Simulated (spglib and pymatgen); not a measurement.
## Ho$_{2}$O$_{3}$ structure problem

```
CELL_PARAMETERS angstrom
      6.92633    -1.72949     0.00000
      6.92633     1.72949     0.00000
     -1.50758     0.00000     8.40605
ATOMIC_POSITIONS crystal
  Ho 0.03309 0.03309 0.81295
  Ho 0.96691 0.96691 0.18705
  Ho 0.69104 0.69104 0.13735
  Ho 0.30896 0.30896 0.86265
  Ho 0.36505 0.36505 0.51241
  Ho 0.63495 0.63495 0.48759
  O  0.17475 0.17475 0.96981
  O  0.82525 0.82525 0.03019
  O  0.50000 0.50000 0.00000
  O  0.87245 0.87245 0.71779
  O  0.12755 0.12755 0.28221
  O  0.20589 0.20589 0.62366
  O  0.79411 0.79411 0.37634
  O  0.52922 0.52922 0.65649
  O  0.47078 0.47078 0.34351
```

**Question.** Compute the reciprocal basis b1, b2, b3 (a_i·b_j = 2π δ_ij).

**Answer.** rows in 1/Å:
```
 0.4536  -1.8165   0.0813
 0.4536   1.8165   0.0813
 0.0000   0.0000   0.7475
```

Zone volume 1.232 Å⁻³.

**Question.** Reduce the Γ-centred 10×10×4 Monkhorst–Pack mesh by symmetry and time reversal: how many points are left?

**Answer.** 117 of 400.

The structure is the DFT-relaxed one (GGA, GGA+U or r2SCAN) of Materials Project entry mp-558336. (spglib and pymatgen; tolerance 0.01 Å.)
